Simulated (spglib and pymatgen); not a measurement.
Space group P-3m1 (No. 164); a = 3.333 Å, b = 3.333 Å, c = 5.650 Å, α = 90.00°, β = 90.00°, γ = 120.00°

| atom | site | symmetry | x | y | z |
|---|---|---|---|---|---|
| Sc | 2d | 3m. | 0.3333 | 0.6667 | 0.2824 |
| C | 1b | -3m. | 0.0000 | 0.0000 | 0.5000 |

In a 2×2×2 supercell of the conventional cell, repeated periodically, the C atom at (0.0000, 0.0000, 0.5000) of the first cell is replaced by Y; no atom relaxes.

What space group results, and how do the sites split?

Trigonal, point group -3m (order 12, from 12), Pearson symbol hP24. Geometry alone; nothing is said of energy. Sites in one of the equivalent settings:

Space group P-3m1 (No. 164); a = b = 6.6657 Å, c = 11.2997 Å, α = β = 90.00°, γ = 120.00°

```csv
atom,site,symmetry,x,y,z
Sc,6i,.m.,0.3333,0.1667,0.1088
Sc,6i,.m.,0.1667,0.3333,0.3912
Sc,2d,3m.,0.3333,0.6667,0.1088
Sc,2d,3m.,0.6667,0.3333,0.3912
Y,1a,-3m.,0.0000,0.0000,0.0000
C,1b,-3m.,0.0000,0.0000,0.5000
C,3e,.2/m.,0.0000,0.5000,0.0000
C,3f,.2/m.,0.5000,0.5000,0.5000
```

Coordinates from mp-29941 of the Materials Project (computed, not measured). (spglib and pymatgen; tolerance 0.01 Å.)
